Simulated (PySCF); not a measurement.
Computed IR spectrum (relative IR intensity) of a molecule C4H6N2. Coordinates come from a PBE-D3(BJ)/def2-SVP optimisation. The values are those of a single conformer. Computed with PBE-D3(BJ)/def2-SVP in PySCF. Harmonic, unscaled wavenumbers; measured fundamentals usually lie a few per cent lower.

Lines under 2 % of the strongest are left out, and lines within 2 cm⁻¹ are merged.

```json
[
 {"ν (cm⁻¹)": "170", "relative intensity": "5.8"},
 {"ν (cm⁻¹)": "282", "relative intensity": "2.5"},
 {"ν (cm⁻¹)": "412", "relative intensity": "16"},
 {"ν (cm⁻¹)": "487", "relative intensity": "11"},
 {"ν (cm⁻¹)": "748", "relative intensity": "7.6"},
 {"ν (cm⁻¹)": "945", "relative intensity": "2.7"},
 {"ν (cm⁻¹)": "970", "relative intensity": "6.6"},
 {"ν (cm⁻¹)": "1043", "relative intensity": "9.5"},
 {"ν (cm⁻¹)": "1116", "relative intensity": "37"},
 {"ν (cm⁻¹)": "1214", "relative intensity": "78"},
 {"ν (cm⁻¹)": "1318", "relative intensity": "34"},
 {"ν (cm⁻¹)": "1342", "relative intensity": "43"},
 {"ν (cm⁻¹)": "1396", "relative intensity": "30"},
 {"ν (cm⁻¹)": "1398", "relative intensity": "12"},
 {"ν (cm⁻¹)": "1408", "relative intensity": "8.0"},
 {"ν (cm⁻¹)": "1423", "relative intensity": "39"},
 {"ν (cm⁻¹)": "1656", "relative intensity": "100"},
 {"ν (cm⁻¹)": "2917", "relative intensity": "55"},
 {"ν (cm⁻¹)": "2986", "relative intensity": "37"},
 {"ν (cm⁻¹)": "3047", "relative intensity": "3.1"},
 {"ν (cm⁻¹)": "3064", "relative intensity": "46"},
 {"ν (cm⁻¹)": "3103", "relative intensity": "5.2"}
]
```

**Question.** Identify the compound among the candidates.
A) CC/C=N/C#N
B) C1=NCCN=C1
C) C/N=C(\C)C#N
D) C/N=C/CC#N

**Answer.** C, C/N=C(\C)C#N
